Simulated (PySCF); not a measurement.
Gas-phase reaction: 2 B2O3 + B2H6 → 2 B3O3H3

Method: PySCF energies (xtb for GFN2) plus ideal-gas RRHO corrections (1 bar). † marks an energy on the PBE0/def2-TZVP geometry and frequencies; other levels use their own. MP2 and CCSD(T) freeze the core. 6-31G* has spherical d functions here. All species are closed-shell singlets. B3LYP is the form with VWN-RPA correlation. MP2 isn't extrapolated to the basis-set limit; its ΔH°(298 K) is -658.8 kJ in def2-SVP and -678.0 kJ in def2-TZVPP. CCSD(T) isn't extrapolated to the basis-set limit; its ΔH°(298 K) is -681.9 kJ in def2-SVP and -704.6 kJ in def2-TZVPP. The harmonic model lacks anharmonicity and excited electronic states, which grow with temperature; levels with a mode under 35 cm⁻¹ are left out. Soft modes under 120 cm⁻¹ make the harmonic entropy rough for B2O3. Warning, point group unlike the PBE0 one: B2O3 (GFN2-xTB).

```csv
level,"ΔE electronic, kJ","ΔH°(298 K), kJ","ΔS°(298 K), J/K","ΔG°(800 K), kJ"
B3LYP/6-31G*,-727,-712,-233,-523
B3LYP/def2-TZVP†,-671,-657,-229,-472
CCSD(T)/def2-TZVPP†,-719,-705,-229,-519
GFN2-xTB,-491,-483,-232,-294
MP2/def2-SVP†,-673,-659,-229,-473
PBE/def2-TZVP†,-636,-622,-229,-436
PBE0/def2-SVP†,-739,-725,-229,-539
PBE0/def2-TZVP,-713,-699,-229,-513
ωB97M-V/def2-TZVP†,-724,-710,-229,-524
```
ΔH° is lowest at PBE0/def2-SVP† and highest at GFN2-xTB. No reference value is set beside these.
